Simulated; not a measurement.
# Amorphous SiCO: valence band and core levels

Wanted: XPS lines and valence band of amorphous SiCO, from a random start taken through short hot and cool dynamics.

Main program and level: unnamed code; DFT, PBE, plane-wave PAW, scalar-relativistic; PAW set soft_1.

Most raw output is cut from this account.

### 1. Set-up

The cell holds 36 atoms: 12 Si, 12 O and 12 C. Cell: a = 7.980 Å, b = 7.980 Å, c = 7.980 Å, α = 90.0°, β = 90.0°, γ = 90.0°. How the cell was made: glass; density 2.2 g/cm³; hottest run set to 3500 K; random start, relaxed, three short dynamics runs, relaxed.

### 2. Relaxation

Random starting positions are first pushed apart, with loose settings.

File input.yaml:

```yaml
crystal:
  lattice:
    - [7.9795914344, 0.0, 0.0]
    - [0.0, 7.9795914344, 0.0]
    - [0.0, 0.0, 7.9795914344]
  atoms:
    - { symbol: Si, position: [0.8050029237, 0.8079407897, 0.515325561] }
    - { symbol: Si, position: [0.2858013801, 0.0539307024, 0.3833688808] }
    - { symbol: Si, position: [0.4084732054, 0.0452751939, 0.0487577107] }
    - { symbol: Si, position: [0.9991761151, 0.6523691116, 0.2345102017] }
    - { symbol: Si, position: [0.8442310376, 0.3924046643, 0.4930230187] }
    - { symbol: Si, position: [0.679181533, 0.8700885023, 0.2273185252] }
    - { symbol: Si, position: [0.8954482394, 0.872195468, 0.0185172177] }
    - { symbol: Si, position: [0.806215331, 0.3164520874, 0.1490385835] }
[... 24 atom lines left out ...]
    - { symbol: C, position: [0.8331373262, 0.0201226179, 0.5568838107] }
    - { symbol: C, position: [0.6152069989, 0.2481272151, 0.5526134291] }
    - { symbol: C, position: [0.6723868184, 0.1911127809, 0.9903670806] }
    - { symbol: C, position: [0.4434928766, 0.2614385545, 0.0466916154] }
kpoints:
  mp_grid: { grid: [1, 1, 1] }
scf:
  occupations: { method: fermi_dirac, width: 0.1 }
  n_extra_bands: 24
hamiltonian:
  xc: pbe
  pseudopotentials: { kind: paw, paw: { folder: soft_1 } }
output:
  forces: true
basis:
  ecutwfc: 320
relax:
  f_tol: 0.2
  max_steps: 25
```

Launch:

```sh
$ dft run input.yaml --threads 8 --pin off --max-ram 23552MiB --backend cpu --events-out ev --progress --plain --runs-dir out
```

Run time: 16 s. Hardware: 8 threads of Arm Neoverse V2, shared host; peak memory 0.43 GiB.

The run stopped before the relaxation met all its tests.

The program's message: “Error: geometry relaxation did not converge after 25 steps: max|allowed force component| = 2.02e0 eV/Å (threshold 2.0e-1). Raise `relax.max_steps` over both its present limit and 25, loosen `relax.f_t …”

### 3. Dynamics at 3500 K

A short run with the thermostat set to 3500 K, starting from rest and too brief to equilibrate, lets the random network rearrange; the cutoff and mesh are cut down, since only a plausible structure is wanted. It starts from the last accepted geometry of the run before, which hadn't met its force target.

File input.yaml:

```yaml
crystal:
  lattice:
    - [7.9795914344, 0.0, 0.0]
    - [0.0, 7.9795914344, 0.0]
    - [0.0, 0.0, 7.9795914344]
  atoms:
    - { symbol: Si, position: [0.78019909, 0.83840395, 0.49457582] }
    - { symbol: Si, position: [0.31996638, 0.15841149, 0.22454333] }
    - { symbol: Si, position: [0.40940718, -0.05632707, -0.02993524] }
    - { symbol: Si, position: [0.99748465, 0.59590946, 0.27289292] }
    - { symbol: Si, position: [0.80847109, 0.39421479, 0.51146127] }
    - { symbol: Si, position: [0.58819352, 0.82772534, 0.27591463] }
    - { symbol: Si, position: [0.93869756, 0.78844688, 0.05636592] }
    - { symbol: Si, position: [0.66967752, 0.47152953, 0.18967876] }
[... 24 atom lines left out ...]
    - { symbol: C, position: [0.91169868, 0.05887432, 0.56568573] }
    - { symbol: C, position: [0.59083439, 0.27196956, 0.45070353] }
    - { symbol: C, position: [0.67278658, 0.32949933, 1.01149489] }
    - { symbol: C, position: [0.53926583, 0.22919281, 0.0156711] }
kpoints:
  mp_grid: { grid: [1, 1, 1] }
scf:
  occupations: { method: fermi_dirac, width: 0.1 }
  n_extra_bands: 24
hamiltonian:
  xc: pbe
  pseudopotentials: { kind: paw, paw: { folder: soft_1 } }
output:
  forces: true
basis:
  ecutwfc: 320
md:
  timestep: 1.5
  n_steps: 495
  ensemble: nvt_langevin
  temperature: 3500
  seed: 1
```

Elapsed: 5.1 min, on 8 threads; peak memory 0.46 GiB; 33 min of CPU time.

Rows from the run:

| time (fs) | T (K) | potential (meV/atom) |
| --- | --- | --- |
| 0.0 | 0 | 0.0 |
| 49.5 | 1492 | 121.4 |
| 99.0 | 2139 | 199.3 |
| 148.5 | 2483 | 325.5 |
| 198.0 | 2723 | 286.4 |
| 247.5 | 2820 | 305.2 |
| 297.0 | 3537 | 300.4 |
| 346.5 | 2940 | 405.5 |
| 396.0 | 3486 | 424.2 |
| 445.5 | 3367 | 433.3 |
| 495.0 | 3432 | 365.3 |
| 544.5 | 3387 | 355.9 |
| 594.0 | 2986 | 337.3 |
| 643.5 | 2958 | 393.6 |
| 693.0 | 3064 | 425.0 |
| 742.5 | 3538 | 481.6 |

Mean square displacement at the end: Si 3.2 Å², O 3.2 Å², C 4.6 Å².

Positions (Å) and forces (eV/Å) at 742.5 fs:

```xyz
36
Lattice="7.980 0.000 0.000 0.000 7.980 0.000 0.000 0.000 7.980" Properties=species:S:1:pos:R:3:forces:R:3 pbc="T T T"
Si    5.606    7.368    5.862    0.152   -0.825    0.162
Si    1.741    1.183    2.982    1.148    0.078    1.003
Si    2.510   -0.891    1.089    0.268    2.827   -2.674
Si    8.148    7.295    3.679   -2.055    2.409    0.490
Si    6.233    3.665    4.529    0.496    1.251   -1.560
Si    4.998    7.834    3.073   -1.047    0.465    2.299
Si    6.934    6.750    0.767   -1.309   -1.117    2.903
Si    5.790    4.255   -0.486   -2.204    2.030   -0.370
Si    3.307    3.098    5.077    1.188   -2.411    0.777
Si    0.744    4.693    5.272    2.918   -4.566    2.709
Si    1.594    4.548    1.698    0.141   -2.124   -1.336
Si    2.772    5.927    6.681    2.480   -1.261   -3.775
O     4.218    1.493    2.272   -1.691    4.022   -0.071
O     5.562    9.573    8.230    7.406    3.299    5.848
O     2.200    5.992    2.171    0.979   -0.679    2.292
O     4.104    7.367    8.616    0.320   -1.326    1.984
O     7.899    3.344    4.505    0.058    0.793    1.324
O    -0.870    6.305    7.207   -1.755    2.537   -1.883
O     0.400    5.947    4.530   -0.403    2.117   -2.769
O    -0.109   -0.768    2.061   -0.392   -0.737   -1.857
O     1.774    6.240    7.816   -0.208    3.047    1.359
O     2.736    4.496    4.533   -0.314   -0.465    0.456
O     5.170    2.893    5.490   -3.118   -0.740   -0.330
O     4.101    5.067    7.873    1.492   -1.870   -2.387
C     1.765    0.825    1.084    0.738    2.793   -1.860
C    -0.811    4.048    8.748   -2.243   -0.804    0.165
C     2.111    3.509   -0.077    0.418   -3.779   -0.359
C     5.152    6.744    9.605    0.083    2.028   -2.608
C     3.207    8.015    4.193   -1.454   -1.951    0.422
C     2.444    7.362    5.156    3.404    1.367   -1.434
C     0.067    4.959    0.655    0.076   -1.550    2.456
C    -1.618    7.362    4.266   -0.968    2.295   -0.203
C     4.809    1.250    7.541   -6.742   -3.147   -6.726
C     3.230    2.579    2.103    3.122   -5.184    2.052
C     2.647    2.537    6.911   -1.973    1.417    1.510
C     1.969    1.907    0.024    0.990   -0.241    1.991
```

The pair distribution g(r) has structure finer than the step of the table below, so its rows give means over 0.25 Å, whole bins alone (the curve runs from 0.0349 to 5.55 Å). Peaks (Å: height): Si–Si 2.688: 1.53, 3.177: 2.49, 3.526: 2.91, 4.434: 1.53; Si–O 1.641: 7.65, 2.548: 1.93, 3.177: 1.99, 4.085: 1.54; Si–C 1.850: 2.94, 2.060: 3.32, 3.177: 1.79, 3.317: 1.69; O–O 2.479: 1.96, 2.688: 3.76, 3.735: 1.51, 5.272: 2.42; O–C 1.571: 1.83, 2.828: 2.51, 3.875: 1.84, 4.294: 1.74.

From the last frames. The pair distribution g(r) by r; means over each step:

| r (Å) | Si–Si | Si–O | Si–C | O–O | O–C |
| --- | --- | --- | --- | --- | --- |
| 0.75 | 0 | 0 | 0 | 0 | 0 |
| 1.00 | 0 | 0 | 0 | 0 | 0.459 |
| 1.25 | 0 | 0.0331 | 0 | 0 | 0.405 |
| 1.50 | 0 | 2.97 | 0 | 0 | 0.679 |
| 1.75 | 0 | 3.50 | 1.21 | 0 | 0.218 |
| 2.00 | 0 | 0.825 | 2.60 | 0 | 0.116 |
| 2.25 | 0 | 0.377 | 0.766 | 0.202 | 0.670 |
| 2.50 | 0.434 | 0.975 | 0.359 | 1.51 | 0.732 |
| 2.75 | 1.04 | 0.741 | 0.805 | 2.69 | 1.84 |
| 3.00 | 1.73 | 0.989 | 0.988 | 1.86 | 1.22 |
| 3.25 | 1.86 | 1.30 | 1.44 | 0.731 | 1.02 |
| 3.50 | 1.52 | 0.976 | 1.12 | 0.618 | 0.917 |
| 3.75 | 0.582 | 0.856 | 1.11 | 0.911 | 1.17 |
| 4.00 | 0.416 | 1.05 | 0.708 | 0.259 | 1.22 |
| 4.25 | 1.05 | 1.06 | 0.813 | 0.782 | 1.32 |
| 4.50 | 1.20 | 0.863 | 1.11 | 0.460 | 1.11 |
| 4.75 | 0.682 | 0.873 | 0.773 | 0.866 | 1.23 |
| 5.00 | 0.988 | 0.675 | 0.935 | 0.877 | 0.993 |
| 5.25 | 1.11 | 0.842 | 1.12 | 1.55 | 1.04 |

Beyond half the shortest lattice vector, 4.0 Å, g(r) counts periodic images.

This step gave:

```yaml
free_energy: -17414.6496 eV
energy_at_zero_smearing: -17414.5014 eV
smearing_term_ts: 0.2963 eV
fermi_energy: 4.846 eV
gap_by_band_count: 0.1889 eV
symmetry_operations: 1
```

### 4. Dynamics at 1925 K

A short run with the thermostat set to 1925 K, starting from rest and too brief to equilibrate, lets it settle further; the cutoff and mesh are cut down, since only a plausible structure is wanted.

File input.yaml:

```yaml
crystal:
  lattice:
    - [7.9795914344, 0.0, 0.0]
    - [0.0, 7.9795914344, 0.0]
    - [0.0, 0.0, 7.9795914344]
  atoms:
    - { symbol: Si, position: [0.702543662, 0.9233819455, 0.734675328] }
    - { symbol: Si, position: [0.2181368458, 0.1483108648, 0.3737483727] }
    - { symbol: Si, position: [0.3144961002, -0.1117035709, 0.1364877434] }
    - { symbol: Si, position: [1.0211648996, 0.9141852982, 0.4610687188] }
    - { symbol: Si, position: [0.7811389396, 0.4593267502, 0.5675719633] }
    - { symbol: Si, position: [0.6263589426, 0.9817569192, 0.3850508364] }
    - { symbol: Si, position: [0.8690194586, 0.845936942, 0.0960668026] }
    - { symbol: Si, position: [0.7256291119, 0.5332476193, -0.0608864692] }
[... 24 atom lines left out ...]
    - { symbol: C, position: [0.6026793467, 0.1565875659, 0.9450640183] }
    - { symbol: C, position: [0.4048424087, 0.323239331, 0.2635570412] }
    - { symbol: C, position: [0.3317049856, 0.3178750638, 0.8661175762] }
    - { symbol: C, position: [0.2467424017, 0.2389940997, 0.0029611304] }
kpoints:
  mp_grid: { grid: [1, 1, 1] }
scf:
  occupations: { method: fermi_dirac, width: 0.1 }
  n_extra_bands: 24
hamiltonian:
  xc: pbe
  pseudopotentials: { kind: paw, paw: { folder: soft_1 } }
output:
  forces: true
basis:
  ecutwfc: 320
md:
  timestep: 1.5
  n_steps: 396
  ensemble: nvt_langevin
  temperature: 1925
  seed: 1
```

The job ended after 4.2 min (8 threads; peak memory 0.44 GiB; 27 min of CPU time).

The trajectory, sampled:

| time (fs) | T (K) | potential (meV/atom) |
| --- | --- | --- |
| 0.0 | 0 | 0.0 |
| 39.0 | 2443 | -324.6 |
| 79.5 | 2407 | -352.7 |
| 118.5 | 2181 | -360.4 |
| 159.0 | 2484 | -444.4 |
| 198.0 | 1946 | -415.8 |
| 237.0 | 1794 | -392.8 |
| 277.5 | 1607 | -392.8 |
| 316.5 | 1781 | -433.3 |
| 357.0 | 1699 | -442.7 |
| 396.0 | 2173 | -498.5 |
| 435.0 | 2098 | -510.6 |
| 475.5 | 1842 | -449.7 |
| 514.5 | 2424 | -506.2 |
| 555.0 | 1788 | -467.0 |
| 594.0 | 1702 | -485.3 |

Mean square displacement at the end: Si 0.78 Å², O 2.1 Å², C 2.1 Å².

Positions (Å) and forces (eV/Å) at 594.0 fs:

```xyz
36
Lattice="7.980 0.000 0.000 0.000 7.980 0.000 0.000 0.000 7.980" Properties=species:S:1:pos:R:3:forces:R:3 pbc="T T T"
Si    5.270    7.818    5.936    1.917    0.772    0.554
Si    1.592    0.489    4.189    0.307   -0.381   -0.765
Si    2.019   -0.729    1.461   -0.044   -2.455   -0.460
Si    7.413    7.910    3.457    1.630   -0.180    2.478
Si    5.940    3.639    4.729   -0.364    0.013    0.795
Si    4.403    8.729    3.447   -2.356   -1.970   -1.538
Si    6.266    7.077    1.040    0.587    0.983    1.209
Si    4.874    4.756   -1.239   -1.407   -0.694    1.329
Si    1.562    1.928    6.098    2.072    2.770    1.908
Si    0.543    4.804    5.366    7.811    0.461   -3.194
Si    0.116    4.607    2.077    2.551    3.304    0.674
Si    2.354    5.929    6.758   -0.498    2.123    0.532
O     4.565    2.264    1.086    0.157   -0.108   -0.238
O     5.258   10.721    6.325   -0.420   -1.046   -0.576
O     1.396    5.736    1.989    1.547    3.620   -1.248
O     3.744    6.777    9.112   -1.032    1.367    1.753
O     7.263    4.119    5.734   -6.414   -2.791    2.790
O    -1.383    7.498    7.524   -2.474    0.840   -4.427
O     0.284    4.640    3.674   -0.747   -0.096    2.336
O    -0.534   -0.049    1.886    0.040    0.070   -2.019
O     1.725    7.271    7.816   -0.004   -1.381   -1.276
O     1.720    3.502    5.535   -1.214   -0.535   -0.442
O     3.292    1.757    6.697   -1.295   -0.359   -0.461
O     3.133    4.584    7.386    1.675    1.907   -1.085
C     2.063    1.047    2.364   -0.109   -3.688    1.940
C    -2.082    4.461    8.556   -4.748   -4.950   -2.334
C     1.211    3.358    1.392   -2.095   -2.223   -1.747
C     4.639    7.451    9.843    0.411    0.613   -0.158
C     3.161    7.524    4.536    0.931    0.727    0.334
C     3.611    6.997    5.746   -1.292   -1.292   -0.460
C    -1.286    5.356    1.239    0.235   -1.613    0.963
C    -2.049    8.260    4.181    0.162   -0.868    3.560
C     4.471    1.589    6.224    0.493    1.543    0.694
C     5.241    3.165    0.748    3.156    4.587    0.932
C     1.357    2.525    8.273   -0.159   -1.004   -0.192
C     1.530    1.961    1.591    0.990    1.936   -2.162
```

The pair distribution g(r) has structure finer than the step of the table below, so its rows give means over 0.25 Å, whole bins alone (the curve runs from 0.0349 to 5.55 Å). Peaks (Å: height): Si–Si 2.758: 2.78, 3.247: 3.15, 3.526: 1.70, 4.853: 1.88; Si–O 1.711: 6.87, 2.898: 1.44, 3.317: 2.33, 4.154: 1.60; Si–C 1.850: 6.90, 2.758: 2.11, 4.364: 1.45; O–O 2.199: 1.66, 2.548: 3.56, 2.898: 1.80, 3.177: 1.69; O–C 1.292: 2.41, 1.431: 3.19, 2.898: 2.87, 5.481: 1.92.

From the last frames. The pair distribution g(r) by r; means over each step:

| r (Å) | Si–Si | Si–O | Si–C | O–O | O–C |
| --- | --- | --- | --- | --- | --- |
| 0.75 | 0 | 0 | 0 | 0 | 0 |
| 1.00 | 0 | 0 | 0 | 0 | 0.162 |
| 1.25 | 0 | 0 | 0 | 0 | 1.54 |
| 1.50 | 0 | 1.80 | 0 | 0 | 0.896 |
| 1.75 | 0 | 4.55 | 2.73 | 0 | 0 |
| 2.00 | 0 | 0.799 | 2.21 | 0 | 0 |
| 2.25 | 0.503 | 0.262 | 0.351 | 0.944 | 0.114 |
| 2.50 | 0.785 | 0.327 | 0.401 | 2.60 | 0.577 |
| 2.75 | 1.18 | 0.625 | 1.20 | 1.54 | 1.46 |
| 3.00 | 1.03 | 0.637 | 1.04 | 1.44 | 1.77 |
| 3.25 | 1.69 | 1.09 | 0.652 | 0.886 | 1.45 |
| 3.50 | 1.32 | 0.937 | 0.658 | 0.321 | 1.18 |
| 3.75 | 0.572 | 0.967 | 0.896 | 0.860 | 1.08 |
| 4.00 | 0.889 | 1.39 | 0.946 | 0.504 | 1.18 |
| 4.25 | 0.958 | 0.930 | 1.29 | 0.550 | 1.31 |
| 4.50 | 0.828 | 0.988 | 1.02 | 1.10 | 0.791 |
| 4.75 | 1.41 | 1.15 | 1.24 | 0.719 | 1.03 |
| 5.00 | 0.860 | 0.820 | 1.02 | 1.06 | 1.05 |
| 5.25 | 0.847 | 0.729 | 1.12 | 0.805 | 1.01 |

Beyond half the shortest lattice vector, 4.0 Å, g(r) counts periodic images.

A gap read on the k-mesh alone can miss the band edges.

Numbers from this step:

```yaml
free_energy: -17432.1197 eV
energy_at_zero_smearing: -17432.0832 eV
smearing_term_ts: 0.07301 eV
fermi_energy: 5.333 eV
gap_on_the_k_mesh: 0.6551 eV
```

### 5. Dynamics at 300 K

A short run with the thermostat set to 300 K, starting from rest and too brief to equilibrate, lets it settle further; the cutoff and mesh are cut down, since only a plausible structure is wanted.

File input.yaml:

```yaml
crystal:
  lattice:
    - [7.9795914344, 0.0, 0.0]
    - [0.0, 7.9795914344, 0.0]
    - [0.0, 0.0, 7.9795914344]
  atoms:
    - { symbol: Si, position: [0.6604294614, 0.9797750925, 0.7438908994] }
    - { symbol: Si, position: [0.1994858469, 0.0613072768, 0.5249848233] }
    - { symbol: Si, position: [0.2530222317, -0.0914026222, 0.183151203] }
    - { symbol: Si, position: [0.9290006843, 0.9912289767, 0.4331725191] }
    - { symbol: Si, position: [0.7443702637, 0.4560244216, 0.5926656146] }
    - { symbol: Si, position: [0.55179085, 1.093954911, 0.4319933864] }
    - { symbol: Si, position: [0.7852150399, 0.8868978552, 0.1303703549] }
    - { symbol: Si, position: [0.6107839871, 0.5960659859, -0.1552713962] }
[... 24 atom lines left out ...]
    - { symbol: C, position: [0.5603323924, 0.1991523959, 0.7799551065] }
    - { symbol: C, position: [0.656859893, 0.3966208629, 0.0937458203] }
    - { symbol: C, position: [0.1700263016, 0.3164057805, 1.0367602207] }
    - { symbol: C, position: [0.1917559768, 0.2456937542, 0.1993720967] }
kpoints:
  mp_grid: { grid: [1, 1, 1] }
scf:
  occupations: { method: fermi_dirac, width: 0.1 }
  n_extra_bands: 24
hamiltonian:
  xc: pbe
  pseudopotentials: { kind: paw, paw: { folder: soft_1 } }
output:
  forces: true
basis:
  ecutwfc: 320
md:
  timestep: 1.5
  n_steps: 264
  ensemble: nvt_langevin
  temperature: 300
  seed: 1
```

It took 2.2 min on 8 threads; peak memory 0.45 GiB; 15 min of CPU time.

The trajectory, sampled:

| time (fs) | T (K) | potential (meV/atom) |
| --- | --- | --- |
| 0.0 | 0 | 0.0 |
| 27.0 | 783 | -131.0 |
| 52.5 | 829 | -163.9 |
| 79.5 | 635 | -176.9 |
| 105.0 | 493 | -186.1 |
| 132.0 | 427 | -190.2 |
| 159.0 | 368 | -196.9 |
| 184.5 | 377 | -209.1 |
| 211.5 | 338 | -217.4 |
| 237.0 | 382 | -227.0 |
| 264.0 | 367 | -227.7 |
| 291.0 | 384 | -228.5 |
| 316.5 | 360 | -228.9 |
| 343.5 | 322 | -229.2 |
| 369.0 | 308 | -231.9 |
| 396.0 | 342 | -234.0 |

Mean square displacement at the end: Si 0.38 Å², O 0.44 Å², C 0.19 Å².

Positions (Å) and forces (eV/Å) at 396.0 fs:

```xyz
36
Lattice="7.980 0.000 0.000 0.000 7.980 0.000 0.000 0.000 7.980" Properties=species:S:1:pos:R:3:forces:R:3 pbc="T T T"
Si    5.187    7.958    6.041   -0.685    0.783   -0.749
Si    1.764    0.346    4.065   -0.300   -0.200    0.276
Si    2.185   -0.885    1.221   -0.576   -1.572   -1.805
Si    7.514    7.672    3.553   -0.548    0.433    0.186
Si    5.407    5.162    4.996   -0.096    0.772    0.218
Si    4.573    7.899    3.247   -1.109   -0.318    1.331
Si    6.400    6.999    0.797   -0.920    1.156   -0.348
Si    4.699    4.300   -0.943   -0.853    0.142    0.462
Si    1.222    1.887    6.183    0.050   -0.361   -0.156
Si    0.434    4.836    5.065    1.173    0.209   -0.104
Si    0.329    4.643    1.872   -0.011    0.423   -1.138
Si    2.385    5.864    6.515   -0.303    0.098   -0.714
O     4.894    2.486    2.076   -0.878   -1.287    1.124
O     4.865   10.619    6.774    0.025   -0.538   -0.278
O     1.657    5.651    1.803   -1.014   -0.537    0.255
O     3.771    6.591    8.919    0.739    1.458    0.519
O     7.043    5.466    5.651   -0.960    0.067   -0.025
O    -1.789    7.851    7.335    0.775   -0.618    0.473
O     0.044    4.486    3.439    0.283    0.229    1.958
O    -0.570   -0.290    1.885    0.592    0.495    0.638
O     1.665    7.008    7.523    0.172   -0.148    1.407
O     0.750    3.309    5.588   -0.069   -0.149    0.131
O     2.855    1.655    6.609   -0.081    0.456    0.263
O     3.020    4.435    7.182    0.118    0.784    0.035
C     1.963    0.648    2.203    0.176    0.867   -0.968
C    -2.241    4.341    8.659    0.483    0.362   -0.127
C     0.668    2.887    1.197    0.992   -0.423   -0.229
C     4.787    7.261    9.601   -0.426   -1.196   -1.211
C     3.245    7.380    4.459    0.930    0.014    0.114
C     3.845    6.719    5.701   -0.427   -0.175   -1.484
C    -1.169    5.271    0.962   -0.145   -0.985   -0.283
C    -2.018    8.085    4.312    1.040    0.417    0.890
C     4.122    1.644    6.407    1.645   -1.591   -0.093
C     5.355    3.360    1.480    0.685    0.645   -1.103
C     0.916    2.068    8.092    0.458   -0.278    0.726
C     1.428    1.634    1.388   -0.933    0.564   -0.189
```

The pair distribution g(r) has structure finer than the step of the table below, so its rows give means over 0.25 Å, whole bins alone (the curve runs from 0.0349 to 5.55 Å). Peaks (Å: height): Si–Si 2.967: 4.00, 3.247: 2.77, 3.526: 2.18, 5.272: 2.13; Si–O 1.641: 15.1, 3.107: 2.19; Si–C 1.780: 7.77, 1.920: 7.50, 4.154: 1.98, 4.853: 1.54; O–O 2.618: 3.52, 2.828: 3.02, 3.037: 2.18, 4.643: 1.54; O–C 1.152: 2.27, 1.292: 5.12, 2.828: 3.08, 4.434: 2.33.

From the last frames. Table of pair distribution g(r) by r; means over each step:

| r (Å) | Si–Si | Si–O | Si–C | O–O | O–C |
| --- | --- | --- | --- | --- | --- |
| 0.75 | 0 | 0 | 0 | 0 | 0 |
| 1.00 | 0 | 0 | 0 | 0 | 0.194 |
| 1.25 | 0 | 0 | 0 | 0 | 2.37 |
| 1.50 | 0 | 1.84 | 0 | 0 | 0.214 |
| 1.75 | 0 | 5.79 | 3.26 | 0 | 0 |
| 2.00 | 0 | 0 | 2.28 | 0.0579 | 0 |
| 2.25 | 0.411 | 0 | 0.156 | 0.411 | 0 |
| 2.50 | 0.581 | 0.0411 | 0.365 | 1.96 | 0.507 |
| 2.75 | 0.788 | 0.641 | 1.08 | 1.67 | 1.51 |
| 3.00 | 2.05 | 0.996 | 1.02 | 1.56 | 1.61 |
| 3.25 | 1.64 | 1.27 | 0.715 | 0.823 | 1.32 |
| 3.50 | 1.43 | 1.19 | 0.585 | 0.537 | 1.60 |
| 3.75 | 0.681 | 0.667 | 0.722 | 0.601 | 0.898 |
| 4.00 | 0.465 | 1.20 | 1.18 | 0.924 | 0.919 |
| 4.25 | 1.08 | 1.03 | 1.50 | 0.572 | 1.33 |
| 4.50 | 0.985 | 1.24 | 1.02 | 0.943 | 1.34 |
| 4.75 | 1.09 | 0.868 | 1.08 | 1.12 | 1.05 |
| 5.00 | 0.719 | 1.13 | 1.03 | 0.947 | 1.10 |
| 5.25 | 1.32 | 0.872 | 1.12 | 0.748 | 0.828 |

Beyond half the shortest lattice vector, 4.0 Å, g(r) counts periodic images.

This step gave:

```yaml
free_energy: -17440.5440 eV
energy_at_zero_smearing: -17440.5202 eV
smearing_term_ts: 0.04761 eV
fermi_energy: 5.134 eV
gap_on_the_k_mesh: 0.7508 eV
```

(Part 1 of 3 ends here.)

[Logs are printed without paths, hosts, clocks, repeated set-up lines and the standing remarks that a program may print on its own settings, such as how far it seeks lower states.]

[Hosts, paths, dates, database ids (printed as entryN), source tags and the programs' standing remarks are cut or masked in the printed files.]

[Maps of the electrostatic potential energy from the program leave out the sawtooth potential of an applied field or a dipole correction, so their vacuum need not be flat; work functions include it.]
